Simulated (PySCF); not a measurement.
Gas-phase reaction: borazine + 3 BCl2 + 3 H → 3 BH2Cl + B3N3Cl3H3

Computed with PySCF and rigid-rotor harmonic-oscillator thermochemistry at 1 bar. † marks an energy on the PBE0/def2-TZVP geometry and frequencies; other levels use their own. 6-31G* has spherical d functions here. Open shells (unrestricted): BCl2 (multiplicity 2), H (multiplicity 2); the rest are closed-shell singlets. B3LYP is the form with VWN-RPA correlation. BH2Cl: computed as isolated molecules; such fragments, hydroxides, amides, oligomers or adducts are transient or little studied in the gas.

PBE0/def2-SVP† gives ΔH°(298 K) = -1242 kJ.

Q: What do B3LYP/6-31G*, LDA/def2-TZVP†, PBE/def2-TZVP† give?

A: B3LYP/6-31G*: -1299 kJ; LDA/def2-TZVP†: -1332 kJ; PBE/def2-TZVP†: -1208 kJ. For scale, ΔH°(298 K) is -1242 kJ at this level, -1317 kJ at ωB97M-V/def2-TZVP†, and runs from -1547 to -1052 kJ over the 18 levels computed.
